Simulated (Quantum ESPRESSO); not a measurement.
# Worked example: self-consistent single point of Al (Fm-3m, 1 atom in the cell) in Quantum ESPRESSO

Method: PBEsol, PseudoDojo standard norm-conserving (PBESOL) pseudopotentials (plane waves; Quantum ESPRESSO).

The input file:

```fortran
&control
    calculation = 'scf',
    outdir = './tmp/',
    pseudo_dir = './',
    verbosity = 'high',
    tprnfor = .true.,
    tstress = .true.,
/
&system
    ibrav = 0,
    nat = 1,
    ntyp = 1,
    ecutwfc = 40,
    occupations = 'smearing',
    smearing = 'gaussian',
    degauss = 0.0073499,
/
&electrons
    conv_thr = 1.0d-10,
/
ATOMIC_SPECIES
Al    26.9815  Al.upf
ATOMIC_POSITIONS angstrom
Al    0.00000000    0.00000000    0.00000000
K_POINTS automatic
14 14 14  0 0 0
CELL_PARAMETERS angstrom
   0.00000000     2.03107500     2.03107500
   2.03107500     0.00000000     2.03107500
   2.03107500     2.03107500     0.00000000
```

The program printed (abridged):

```
     Message from routine setup:
     using ibrav=0 with symmetry is DISCOURAGED, use correct ibrav instead
     G-vector sticks info
     --------------------
     sticks:   dense  smooth     PW     G-vecs:    dense   smooth      PW
     Sum         313     313    109                 3839     3839     749

     bravais-lattice index     =            0
     lattice parameter (alat)  =       5.4280  a.u.
     unit-cell volume          =     113.0849 (a.u.)^3
     number of atoms/cell      =            1
     number of atomic types    =            1
     number of electrons       =         3.00
     number of Kohn-Sham states=            6
     kinetic-energy cutoff     =      40.0000  Ry
     charge density cutoff     =     160.0000  Ry
     scf convergence threshold =      1.0E-10
     mixing beta               =       0.7000
     number of iterations used =            8  plain     mixing
     Exchange-correlation= PBESOL
                           (   1   4  10   8   0   0   0)

     crystal axes: (cart. coord. in units of alat)
               a(1) = (   0.000000   0.707107   0.707107 )
               a(2) = (   0.707107   0.000000   0.707107 )
               a(3) = (   0.707107   0.707107   0.000000 )

     reciprocal axes: (cart. coord. in units 2 pi/alat)
               b(1) = ( -0.707107  0.707107  0.707107 )
               b(2) = (  0.707107 -0.707107  0.707107 )
               b(3) = (  0.707107  0.707107 -0.707107 )

     ./Al.upf
     Pseudo is Norm-conserving + core correction, Zval =  3.0
     Using radial grid of 1876 points,  6 beta functions with:

     atomic species   valence    mass     pseudopotential
     Al                3.00    26.98150     Al( 1.00)

     48 Sym. Ops., with inversion, found

   Cartesian axes

     site n.     atom                  positions (alat units)
         1        Al     tau(   1) = (   0.0000000   0.0000000   0.0000000  )

   Crystallographic axes

     site n.     atom                  positions (cryst. coord.)
         1        Al     tau(   1) = (  0.0000000  0.0000000  0.0000000  )

     number of k points=   104  Gaussian smearing, width (Ry)=  0.0073
                       cart. coord. in units 2pi/alat
        k(    1) = (   0.0000000   0.0000000   0.0000000), wk =   0.0007289
        k(    2) = (   0.0505076   0.0505076  -0.0505076), wk =   0.0058309
        k(    3) = (   0.1010153   0.1010153  -0.1010153), wk =   0.0058309
   [... 101 lines left out ...]

     Dense  grid:     3839 G-vectors     FFT dimensions: (  24,  24,  24)

     Initial potential from superposition of free atoms

     starting charge       2.9977, renormalised to       3.0000

     Self-consistent Calculation

     iteration #  1     ecut=    40.00 Ry     beta= 0.70
     Davidson diagonalization with overlap

---- Real-time Memory Report at c_bands before calling an iterative solver
            48 MiB given to the printing process from OS
            14 MiB allocation reported by mallinfo(arena+hblkhd)
------------------
     ethr =  1.00E-02,  avg # of iterations =  6.0

     Threshold (ethr) on eigenvalues was too large:
     Diagonalizing with lowered threshold

     Davidson diagonalization with overlap

---- Real-time Memory Report at c_bands before calling an iterative solver
            48 MiB given to the printing process from OS
            14 MiB allocation reported by mallinfo(arena+hblkhd)
------------------
     ethr =  1.93E-04,  avg # of iterations =  3.3

     total energy              =      -4.63932385 Ry
     estimated scf accuracy    <       0.00570984 Ry

     iteration #  2     ecut=    40.00 Ry     beta= 0.70
     Davidson diagonalization with overlap

---- Real-time Memory Report at c_bands before calling an iterative solver
            49 MiB given to the printing process from OS
            15 MiB allocation reported by mallinfo(arena+hblkhd)
------------------
     ethr =  1.90E-04,  avg # of iterations =  1.0

     total energy              =      -4.63929776 Ry
     estimated scf accuracy    <       0.00036122 Ry

     iteration #  3     ecut=    40.00 Ry     beta= 0.70
     Davidson diagonalization with overlap

---- Real-time Memory Report at c_bands before calling an iterative solver
            49 MiB given to the printing process from OS
            15 MiB allocation reported by mallinfo(arena+hblkhd)
------------------
     c_bands:  1 eigenvalues not converged
     ethr =  1.20E-05,  avg # of iterations =  3.4

     total energy              =      -4.63931858 Ry
     estimated scf accuracy    <       0.00000063 Ry

     iteration #  4     ecut=    40.00 Ry     beta= 0.70
     Davidson diagonalization with overlap

---- Real-time Memory Report at c_bands before calling an iterative solver
            49 MiB given to the printing process from OS
            15 MiB allocation reported by mallinfo(arena+hblkhd)
------------------
     c_bands:  1 eigenvalues not converged
     ethr =  2.08E-08,  avg # of iterations =  3.5

     total energy              =      -4.63931962 Ry
     estimated scf accuracy    <          5.7E-09 Ry

     iteration #  5     ecut=    40.00 Ry     beta= 0.70
     Davidson diagonalization with overlap

---- Real-time Memory Report at c_bands before calling an iterative solver
            49 MiB given to the printing process from OS
            16 MiB allocation reported by mallinfo(arena+hblkhd)
------------------
     ethr =  1.89E-10,  avg # of iterations =  2.5

     End of self-consistent calculation

          k = 0.0000 0.0000 0.0000 (   531 PWs)   bands (ev):

    -3.3126  20.2332  20.2332  21.5580  21.5580  21.5580

     occupation numbers
     1.0000   0.0000   0.0000   0.0000   0.0000   0.0000

          k = 0.0505 0.0505-0.0505 (   507 PWs)   bands (ev):

    -3.1755  18.0864  19.7484  19.7485  22.2531  22.2564

     occupation numbers
     1.0000   0.0000   0.0000   0.0000   0.0000   0.0000

   [... 102 blocks of this kind left out ...]

     the Fermi energy is     7.6820 ev

!    total energy              =      -4.63931962 Ry
     estimated scf accuracy    <          6.8E-11 Ry
     smearing contrib. (-TS)   =      -0.00019227 Ry
     internal energy E=F+TS    =      -4.63912735 Ry

     The total energy is F=E-TS. E is the sum of the following terms:
     one-electron contribution =       2.88591086 Ry
     hartree contribution      =       0.00705157 Ry
     xc contribution           =      -2.15665043 Ry
     ewald contribution        =      -5.37543935 Ry

     convergence has been achieved in   5 iterations

     Forces acting on atoms (cartesian axes, Ry/au):

     atom    1 type  1   force =     0.00000000    0.00000000    0.00000000

     Total force =     0.000000     Total SCF correction =     0.000000

          total   stress  (Ry/bohr**3)                   (kbar)     P=      -30.13
  -0.00020481   0.00000000  -0.00000000          -30.13        0.00       -0.00
   0.00000000  -0.00020481  -0.00000000            0.00      -30.13       -0.00
   0.00000000  -0.00000000  -0.00020481            0.00       -0.00      -30.13

   JOB DONE.
```

The run converged in 5 iterations.

The starting cell has typed, rounded lattice constants, without a prior relaxation at this level. Its lattice was rescaled by up to half a per cent. With a pressure of about -3 GPa the cell is away from its equilibrium volume at this level.
